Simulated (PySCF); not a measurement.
Ligand exchange on a metal centre used in film growth or etching (Cd N(CH3)2-Br). Gas-phase values, no solvent. One relaxed conformer stands for each flexible species; it need not be the lowest.

The HOMO from two functionals at the same geometries (TPSS-D3(BJ)/def2-SVP), both in PySCF: PBE-D3(BJ)/def2-TZVP and TPSSh-D3(BJ)/def2-TZVP. 

| species | PBE-D3(BJ)/def2-TZVP (eV) | TPSSh-D3(BJ)/def2-TZVP (eV) |
|---|---|---|
| 0 of 2 N(CH3)2 replaced by Br ([Cd(N(CH3)2)2]) | -4.36 | -4.87 |
| 1 of 2 N(CH3)2 replaced by Br | -4.88 | -5.40 |
| 2 of 2 N(CH3)2 replaced by Br ([Cd(Br)2]) | -7.14 | -7.72 |

Over these rows, drawn at random from the members with no instability flagged (it was tested for open shells, ions and some series alone), PBE minus TPSSh-D3(BJ): mean +0.54 eV, from +0.51 eV to +0.58 eV.
